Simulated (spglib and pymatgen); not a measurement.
La6Al5Fe9: a form to analyse

Space group I4/mcm (No. 140); a = b = 8.208 Å, c = 23.962 Å, α = β = γ = 90.00°

| atom | site | symmetry | x | y | z |
|---|---|---|---|---|---|
| La | 16l | ..m | 0.3318 | 0.1682 | 0.1891 |
| La | 8f | 4.. | 0.0000 | 0.0000 | 0.1066 |
| Al | 16l | ..m | 0.1185 | 0.3815 | 0.0911 |
| Al | 4a | 422 | 0.0000 | 0.0000 | 0.2500 |
| Fe | 16k | m.. | 0.0681 | 0.2104 | 0.0000 |
| Fe | 16l | ..m | 0.3238 | 0.1762 | 0.0552 |
| Fe | 4d | m.mm | 0.0000 | 0.5000 | 0.0000 |

Primitive lattice vectors (Å):
```
 -4.1040    4.1040   11.9808
  4.1040   -4.1040   11.9808
  4.1040    4.1040  -11.9808
```

Problem. Give the reciprocal lattice vectors (with 2π) and the volume of the Brillouin zone.

Solution. rows in 1/Å:
```
0.0000  0.7655  0.2622
0.7655  0.0000  0.2622
0.7655  0.7655  0.0000
```

Zone volume 0.3073 Å⁻³.

Problem. How many irreducible k-points remain of a Γ-centred 8×8×8 mesh, with time reversal?

Solution. 59 of 512.

Structure: Materials Project mp-1211603, relaxed with DFT. By spglib and pymatgen, symprec 0.01 Å.
